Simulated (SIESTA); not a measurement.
SIESTA 5.4.2, DFT, PBE, numerical atomic orbitals DZP, PseudoDojo PBE standard norm-conserving (rewritten from UPF to PSML): AlSeCl7 (from the phase in space group 1, mp-1205403) (Al2Cl14Se2), 18 atoms. Basis and mesh were picked for this test and aren't claimed converged.

```json
{
  "cell": "6.39, 8.30, 9.99 Å; 86.2, 76.7, 83.6°",
  "task": "scf",
  "k mesh": "4×4×2",
  "PAO.BasisSize": "DZP",
  "PAO.EnergyShift": "0.01 Ry",
  "MeshCutoff": "300 Ry",
  "ElectronicTemperature": "300 K",
  "MaxSCFIterations": "200",
  "SCF.DM.Tolerance": "0.0001",
  "Diag.ParallelOverK": "true",
  "SolutionMethod": "diagon (default)",
  "Diag.Algorithm": "Divide-and-Conquer (default)",
  "SCF.H.Tolerance": "0.001 eV (default)",
  "SCF.Mixer.Variant": "stable (default)",
  "k-points": "23",
  "basis_orbitals": "244",
  "electrons": "136",
  "real_space_mesh": "72×90×108"
}
```

Settings of this run: SCF.Mixer.Method = Pulay, SCF.Mixer.Weight = 0.02, SCF.Mixer.History = 6, SCF.Mix = Hamiltonian, SCF.Mixer.Restart = 0, SCF.Mix.First = true; 2 ranks.

```tsv
iteration	FreeEng (eV)	dDmax	dHmax (eV)
1	-12963.527706	1.687342	15.191088
2	-12964.542481	0.015670	14.411180
3	-12972.086965	0.250984	1.744519
4	-12971.063679	0.113331	6.999184
5	-12972.908747	0.101620	0.569971
6	-12972.899840	0.012254	0.848790
7	-12972.965890	0.021686	0.672455
8	-12972.975200	0.002107	0.642479
9	-12973.012978	0.013837	0.050346
10	-12973.013017	0.000414	0.043570
11	-12973.013429	0.002142	0.025825
12	-12973.013464	0.000429	0.011294
13	-12973.013468	0.000165	0.008339
14	-12973.013473	0.000068	0.007434
15	-12973.013491	0.000358	0.005587
16	-12973.013495	0.000086	0.004749
17	-12973.013508	0.000442	0.004446
18	-12973.013508	0.000017	0.004297
19	-12973.013511	0.000185	0.001527
20	-12973.013511	0.000004	0.001471
21	-12973.013511	0.000083	0.000435
```

It converged after 21 SCF iterations.

### Question
The cycle is slow. Which setting should be changed?

### Answer
Several could match; the one computed here: SCF.Mixer.Weight = 0.25 (10 SCF iterations) or SCF.Mixer.Weight = 0.5 (10 SCF iterations), all else kept. The other changes of this size gave: SCF.Mixer.Weight = 0.15 (13); SCF.Mixer.Weight = 0.05 (15). The first change moves the result by: energy equal as printed, forces (largest component) 0.14 meV/Å, pressure under 0.001 GPa. Counts are of single runs.
